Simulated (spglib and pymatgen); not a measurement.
**NdCuSi in P-6m2**

Space group P-6m2 (No. 187); a = b = 4.126 Å, c = 4.136 Å, α = β = 90.00°, γ = 120.00°

```json
[
 {"atom": "Nd", "site": "1e", "symmetry": "-6m2", "x": "0.6667", "y": "0.3333", "z": "0.0000"},
 {"atom": "Si", "site": "1d", "symmetry": "-6m2", "x": "0.3333", "y": "0.6667", "z": "0.5000"},
 {"atom": "Cu", "site": "1b", "symmetry": "-6m2", "x": "0.0000", "y": "0.0000", "z": "0.5000"}
]
```

All Si atoms are moved by 0.15 Å along [100], the rest is kept.

### Question
Which space group has the crystal after this change?

### Answer
Monoclinic, point group m (order 2, from 12), Pearson symbol mP3. Sites in one of the equivalent settings:

Space group Pm (No. 6); a = c = 4.1259 Å, b = 4.1362 Å, α = γ = 90.00°, β = 120.00°

```csv
atom,site,symmetry,x,y,z
Nd,1a,m,0.6667,0.0000,0.3333
Si,1b,m,0.3697,0.5000,0.6667
Cu,1b,m,0.0000,0.5000,0.0000
```

Structure: Materials Project mp-1220165, relaxed with DFT. (spglib and pymatgen; tolerance 0.01 Å.)
